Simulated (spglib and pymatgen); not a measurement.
**Ho$_{2}$TeO$_{6}$: a form to analyse**

An unreduced description of a crystal follows.

```xyz
36
Lattice="0.0000 -9.0202 9.8776 5.2289 -9.0202 -9.8776 0.0000 9.0202 0.0000" Properties=species:S:1:pos:R:3 pbc="T T T"
Ho     4.7260    -7.2770    -5.0271
Ho     2.3154    -5.4008    -0.0883
Ho     4.9299    -2.7669    -9.2211
Ho     4.6271    -8.2972    -1.0454
Ho     2.4142    -4.3806     3.8933
Ho     5.0287   -12.8073    -3.3252
Ho     2.0127     0.1295     1.6136
Ho     2.1115    -9.9109     5.5952
O      1.3324    -2.2915     7.2003
O      0.8733     1.9137     0.3354
O      3.1975    -0.5551    -2.3058
O      3.8438    -3.1024    -7.2446
O      0.8142    -2.8634     4.5304
O      0.5831     1.4077     2.8740
O      3.6127    -7.3735     0.9765
O      3.1573    -9.5817     3.4518
O      0.0497    -0.4306     4.9394
O      3.4877   -10.0814     0.2327
O      4.3772   -13.9610     0.5676
O      3.9468    -5.8761    -6.6322
O      0.4801    -1.3660     2.2616
O      1.2294     3.9550    -2.0648
O      1.2696    -5.0715     2.0551
O      3.0945    -6.8016    -1.6934
O      3.8841    -3.0961    -1.4870
O      0.9983    -0.7941    -0.4083
O      2.6642     1.2832    -4.3712
O      3.5536    -2.5964    -4.7061
O      1.7627    -3.2269     0.0006
O      0.5428    -7.6062     6.9939
O      0.9392    -5.5713     5.2742
O      3.4287    -5.3043    -3.9623
Te     5.0308    -6.2938    -8.1267
Te     4.6250    -1.7837    -6.1215
Te     2.4163    -1.8739    -1.1827
Te     2.0106     2.6363    -3.1879
```

### Question
Determine the space group and list the independent atoms.

### Answer
Orthorhombic, point group 222, Pearson symbol oP36; the primitive cell holds 36 atoms. Sites, in one of the equivalent choices of origin:

Space group P2₁2₁2₁ (No. 19); a = 5.2289 Å, b = 9.0202 Å, c = 9.8776 Å, α = 90.00°, β = 90.00°, γ = 90.00°

```
atom  site  symmetry       x       y       z
----  ----  --------  ------  ------  ------
Ho      4a         1  0.0195  0.3960  0.0377
Ho      4a         1  0.0384  0.2829  0.6346
Te      4a         1  0.0388  0.0050  0.1485
O       4a         1  0.9138  0.1550  0.0287
O       4a         1  0.1685  0.5513  0.2002
O       4a         1  0.3118  0.1412  0.7622
O       4a         1  0.3195  0.1405  0.1793
O       4a         1  0.2324  0.3853  0.4299
O       4a         1  0.2563  0.0851  0.5052
```

The structure is the DFT-relaxed one (GGA, GGA+U or r2SCAN) of Materials Project entry mp-768762. Analysis: spglib and pymatgen, 0.01 Å.
